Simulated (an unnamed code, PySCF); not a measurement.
System: C$_{2}$H$_{2}$Cl$_{2}$ (charge 0, singlet). 
Structure (B3LYP-D3(BJ)/def2-TZVP (unnamed code) minimum search):
SMILES: C=C(Cl)Cl
```xyz
6

C     -1.7321    -0.0381     0.2072
C     -0.4194    -0.0092     0.0502
Cl     0.5580    -1.4386     0.0439
Cl     0.4690     1.4611    -0.1668
H     -2.3035     0.8781     0.2047
H     -2.2465    -0.9781     0.3396
```

Dipole moments at this geometry, in debye (magnitudes).

```tsv
level	program	dipole (D)
PBE0/def2-TZVPD	PySCF	…
TPSSh/def2-TZVPD	PySCF	1.36
r2SCANh/def2-TZVPD	unnamed code	1.34
M06-2X/def2-TZVPD	PySCF	1.42
LC-wPBE/def2-TZVPD	unnamed code	1.47
CCSD(T)/aug-cc-pV(D+d)Z	unnamed code	…
```

### Question
Some entries are withheld; supply them.

### Answer

- PBE0/def2-TZVPD, dipole (D): 1.37
- CCSD(T)/aug-cc-pV(D+d)Z, dipole (D): 1.35

Measured: 1.34 D (NIST CCCBDB, as tabulated in the package chemicals), a vibrational average. This is an older compilation, not checked against later work.
